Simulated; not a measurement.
The structure below was handed to an optimiser as a first guess. C4H5O2 (charge +1), drawn as O=C[C@H]1[CH+][C@H]1O.

```xyz
11

O     -1.0079    -1.3338    -0.2996
C      0.3464     0.5365     0.3908
C     -0.9408    -0.0958     0.3497
C      1.4940    -0.2036    -0.2291
C     -0.6653     1.0312    -0.6502
O      2.0699    -1.0747     0.4021
H     -0.9844    -2.0087     0.4263
H      0.5376     1.2623     1.2085
H     -1.7219     0.1595     1.0975
H      1.8324     0.0455    -1.2300
H     -0.9601     1.6817    -1.4660
```
Charge +1, spin multiplicity 1.

Task: Describe the outcome of relaxing it with B3LYP (VWN5)-D3(BJ)/def2-TZVP, restricted.

Result: After 30 energy evaluations the energy has fallen by 91.9 kcal/mol and it rearranges, SMILES [H]/[O+]=C/C=C/C=O. Against the intended bonding: No longer counted as bonds: C2–C3 (1.43 → 2.38 Å). The end point (Cs): minimum.

Final geometry:
```xyz
11

O     -2.4947    -0.7279    -0.2478
C      0.8717     0.2406     0.2822
C     -1.4046    -0.4458     0.3603
C      2.1233     0.6644    -0.4147
C     -0.2747    -0.0551    -0.3791
O      3.1080     0.9126     0.2256
H     -3.2313    -0.9898     0.3361
H      0.9413     0.1841     1.3652
H     -1.3712    -0.5138     1.4473
H      2.0846     0.7317    -1.5153
H     -0.3523    -0.0010    -1.4599
```

Another start of this set ends 12.0 kcal/mol lower at this level (C3H5 + CO2, closest contact C···O 2.57 Å; C1). Bonds are judged by distance (1.2 times the sum of covalent radii, 1.32 for bridging hydrogen, 1.5 where pieces are held stiffly; atoms across a flat four-ring of two O, N, S or halogen bridges, and doubly bridged s-block atoms, are not joined).
